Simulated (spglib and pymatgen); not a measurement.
Yb₂Ge₄Ru₃: monoclinic, a = 20.1547 Å, b = 5.5541 Å, c = 14.0713 Å, α = 90.00°, β = 128.50°, γ = 90.00°.

**Question.** Give the spacings of the planes (122) and (1 3 -2) and the angle between them.

**Answer.** d(122) = 2.350 Å, d(1 3 -2) = 1.783 Å, angle between normals 46.1°; both lie in the zone [-10 4 1].

**Question.** Compute d for (-1 2 1) and (3 0 -1) and their interplanar angle.

**Answer.** d(-1 2 1) = 2.724 Å, d(3 0 -1) = 6.606 Å, angle between normals 96.2°; both lie in the zone [-1 1 -3].

**Question.** Compute d for (130) and (3 -1 1) and their interplanar angle.

**Answer.** d(130) = 1.839 Å, d(3 -1 1) = 3.189 Å, angle between normals 118.6°; both lie in the zone [3 -1 -10].

Coordinates from mp-642651 of the Materials Project (computed, not measured). Worked out with spglib and pymatgen to 0.01 Å.
